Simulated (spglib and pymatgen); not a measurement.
Simulated powder pattern, Cu Kα, λ = 1.54184 Å (kinematic, ideal powder, no thermal factors, no anomalous dispersion; the 14 strongest lines at most, above 1 %, up to 2θ = 90°):

| 2θ (°) | I/Imax (%) |
|---|---|
| 22.38 | 16 |
| 25.13 | 9.3 |
| 28.67 | 46 |
| 33.12 | 100 |
| 38.49 | 51 |
| 43.75 | 38 |
| 50.15 | 21 |
| 53.15 | 17 |
| 59.66 | 28 |
| 63.59 | 13 |
| 68.70 | 17 |
| 73.60 | 20 |
| 74.35 | 12 |
| 76.85 | 6.9 |

### Question
Pick the candidate that matches the pattern.
(A) PrPIr, I4₁md (No. 109), a = b = 4.1385 Å, c = 14.1764 Å, α = β = γ = 90.00°
(B) Pr(CoP)2, I4/mmm (No. 139), a = b = 3.8525 Å, c = 10.3508 Å, α = β = γ = 90.00°
(C) PrIn2Ir, Cmcm (No. 63), a = 4.4123 Å, b = 10.4731 Å, c = 8.0007 Å, α = β = γ = 90.00°
(D) Pr(GeIr)2, P4/nmm, origin choice 1 (No. 129), a = b = 4.2821 Å, c = 10.0674 Å, α = β = γ = 90.00°

### Answer
A, PrPIr, I4₁md (No. 109), a = b = 4.1385 Å, c = 14.1764 Å, α = β = γ = 90.00°

Other candidates: Pr(GeIr)2, DFT-relaxed, Materials Project mp-1079141; PrIn2Ir, DFT-relaxed, Materials Project mp-1206065; Pr(CoP)2, DFT-relaxed, Materials Project mp-5054.

Structure: Materials Project mp-12921, relaxed with DFT. (spglib and pymatgen; tolerance 0.01 Å.)
